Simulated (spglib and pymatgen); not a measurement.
**SbPd2 in Cmc2₁**

Space group Cmc2₁ (No. 36); a = 3.455 Å, b = 17.556 Å, c = 6.966 Å, α = 90.00°, β = 90.00°, γ = 90.00°

```csv
atom,site,symmetry,x,y,z
Sb,4a,m..,0.0000,0.5575,0.3019
Sb,4a,m..,0.0000,0.2047,0.7736
Pd,4a,m..,0.0000,0.0383,0.9961
Pd,4a,m..,0.0000,0.1753,0.3937
Pd,4a,m..,0.0000,0.6703,0.0474
Pd,4a,m..,0.0000,0.4137,0.1730
```

All Pd atoms are moved by 0.15 Å along [110], the rest is kept.

What space group results, and how do the sites split?

Triclinic, point group 1 (order 1, from 4), Pearson symbol aP12. Sites in one of the equivalent settings:

Space group P1 (No. 1); a = 3.455 Å, b = 6.966 Å, c = 8.946 Å, α = 90.00°, β = 101.13°, γ = 90.00°

| atom | site | symmetry | x | y | z |
|---|---|---|---|---|---|
| Sb | 1a | 1 | 0.4425 | 0.8019 | 0.8851 |
| Sb | 1a | 1 | 0.5575 | 0.3019 | 0.1149 |
| Sb | 1a | 1 | 0.7953 | 0.2736 | 0.5906 |
| Sb | 1a | 1 | 0.2047 | 0.7736 | 0.4094 |
| Pd | 1a | 1 | 0.0383 | 0.9961 | 0.0934 |
| Pd | 1a | 1 | 0.9617 | 0.4961 | 0.9401 |
| Pd | 1a | 1 | 0.8247 | 0.8937 | 0.6663 |
| Pd | 1a | 1 | 0.1753 | 0.3937 | 0.3673 |
| Pd | 1a | 1 | 0.6703 | 0.0474 | 0.3573 |
| Pd | 1a | 1 | 0.3297 | 0.5474 | 0.6762 |
| Pd | 1a | 1 | 0.4137 | 0.1730 | 0.8441 |
| Pd | 1a | 1 | 0.5863 | 0.6730 | 0.1894 |

Structure: Materials Project mp-542106, relaxed with DFT. By spglib and pymatgen, symprec 0.01 Å.
